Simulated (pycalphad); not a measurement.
# Effect of Cu content in Zn-Cu

All values are pycalphad results on the COST 507 light-alloy database (1999) (1 atm), not direct measurements. The data set is of 1999 and partly superseded. Amounts are mole fractions of atoms. Kinetics are ignored, which matters at the lower temperatures.

```
alloy             liquidus (°C)  first solid  solidus (°C)           phases at 37 °C
----------------  -------------  -----------  ------------  ------------------------
Zn-0.25Cu (at.%)            420       HCP_ZN           420  HCP_ZN 0.99, HCP_A3 0.01
Zn-0.99Cu (at.%)            421       HCP_ZN           421  HCP_ZN 0.94, HCP_A3 0.06
Zn-1.98Cu (at.%)              ?       HCP_A3           421                         ?
Zn-2.97Cu (at.%)            463       HCP_A3           421  HCP_ZN 0.81, HCP_A3 0.19
```

Problem. What belongs in the gaps?

Solution. 
- Zn-1.98Cu (at.%), liquidus (°C): 433
- Zn-1.98Cu (at.%), phases at 37 °C: HCP_ZN 0.88, HCP_A3 0.12

HCP_A3 is hcp; HCP_ZN is hcp (Zn). In Cu-Zn the hcp model also describes the ε phase near CuZn₄.
